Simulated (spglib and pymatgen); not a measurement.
```
CELL_PARAMETERS angstrom
      6.69934    -6.70148     0.00000
      6.69934     6.70148     0.00000
      0.00000     0.00000     3.05267
ATOMIC_POSITIONS crystal
  Sc 0.17470 0.17470 0.00000
  Sc 0.82530 0.82530 0.00000
  Nb 0.50000 0.00000 0.00000
  Nb 0.00000 0.50000 0.00000
  Nb 0.67670 0.32330 0.00000
  Nb 0.32330 0.67670 0.00000
  B  0.37750 0.37750 0.00000
  B  0.62250 0.62250 0.00000
  B  0.88060 0.11940 0.00000
  B  0.11940 0.88060 0.00000
  Ru 0.50000 0.50000 0.50000
  Ru 0.00000 0.00000 0.50000
  Ru 0.43440 0.21980 0.50000
  Ru 0.56560 0.78020 0.50000
  Ru 0.21980 0.43440 0.50000
  Ru 0.78020 0.56560 0.50000
  Ru 0.92400 0.28380 0.50000
  Ru 0.07600 0.71620 0.50000
  Ru 0.28380 0.92400 0.50000
  Ru 0.71620 0.07600 0.50000
```

Problem. Compute the reciprocal basis b1, b2, b3 (a_i·b_j = 2π δ_ij).

Solution. rows in 1/Å:
```
 0.4689  -0.4688   0.0000
 0.4689   0.4688   0.0000
 0.0000   0.0000   2.0583
```

Zone volume 0.9050 Å⁻³.

Problem. How many irreducible k-points remain of a Γ-centred 3×3×7 mesh, with time reversal?

Solution. 16 of 63.

The structure is the DFT-relaxed one (GGA, GGA+U or r2SCAN) of Materials Project entry mp-1219294. Analysis: spglib and pymatgen, 0.01 Å.
